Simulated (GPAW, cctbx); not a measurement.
# By hand: from a DFT structure factor to an extinction distance in MgGeAs2

MgGeAs2, I-42d (no. 122), a = 6.0200 Å, b = 6.0200 Å, c = 11.2590 Å, α = 90.00°, β = 90.00°, γ = 90.00°.

| atom | mult. | x | y | z |
| --- | --- | --- | --- | --- |
| As1 | 8 | 0.7270 | 1/4 | 1/8 |
| Ge1 | 4 | 1/2 | 0 | 1/4 |
| Mg1 | 4 | 0 | 1/2 | 1/4 |

The structure was built from the chalcopyrite structure type, with a starting volume within about 10 % of a database entry's, and then relaxed; it need not be the stable form.

A DFT run (GPAW, PBE, 450 eV, 5×5×5 k-points, Fermi–Dirac width 0.1 eV) gives the static X-ray structure factor of 200 as 72.952 e for the conventional cell; superposed free atoms give 71.972 e. **Problem.** Find the Fourier component V of the crystal potential and the two-beam extinction distance at 200 kV in both cases.

## 1. Geometry

The cell volume is Ω = 408.04 Å³ and d(200) = 3.0100 Å, so g = 1/d = 0.3322 Å⁻¹.

## 2. The nuclei

Electrons feel nuclei as well as electrons, so the nuclear charges are summed with the same phases.

Phase sums Σ exp(2πi h·x), turned so that the total is real and positive: As +7.834, Ge -4.000, Mg -4.000. Then F_Z = 33 × (+7.834) + 32 × (-4.000) + 12 × (-4.000) = 82.51 e. The electron term has the same sign for this reflection.

## 3. Mott–Bethe

Poisson's equation, term by term, gives V = (e/4πε₀)(F_Z − F)/(πΩg²), with e/4πε₀ = 14.3996 V Å.

The prefactor is 14.3996 × 3.0100²/(π × 408.04) = 0.10177 V per electron. Free atoms: (82.51 − 71.972) × 0.10177 = 1.072 V. Crystal: (82.51 − 72.952) × 0.10177 = 0.973 V. F changes by +1.36 % and V by -9.3 %: the same 0.98 e is measured against F_Z − F = 10.5 e in place of F = 72.0 e.

## 4. Extinction distance

In the two-beam case ξ = 1/(λU) with U = 2γm₀eV/h², that is ξ = 150.41 V Å²/(γλV).

At 200 kV, λ = 0.02508 Å and γ = 1.3914. Free atoms: ξ = 4019 Å. Crystal: ξ = 4431 Å. The thickness fringes go as sin²(πt/ξ), so the two patterns slip by a quarter of a period when t|1/ξ₁ − 1/ξ₀| = 1/4, at t ≈ 1080 nm, thicker than usual samples. Thermal motion, absorption and many-beam coupling, left out here, change a real pattern.

## 5. Answer

V(200) is 0.97 V against 1.07 V, and ξ is 4431 against 4019 Å. Limits: static atoms, two beams.

What the underlying runs cost (MgGeAs2), on shared hosts:

| program | run | level | atoms | k-mesh | cutoff | hardware | wall time |
| --- | --- | --- | --- | --- | --- | --- | --- |
| GPAW | relaxation | PBE | 8 | 4×4×4 | 570 eV | 4 MPI ranks of AMD EPYC 7R43 (Zen 3) | 4.2 min |
| GPAW | SCF and density | PBE | 8 | 5×5×5 | 450 eV | 4 MPI ranks of AMD EPYC 7R43 (Zen 3) | 28 s |
| cctbx | structure factors | – | – | – | – | 1 thread of AMD EPYC 7R43 (Zen 3) | 0.31 s |

Each time is that of one step. Some steps read the files of earlier runs, which need not all be listed here.
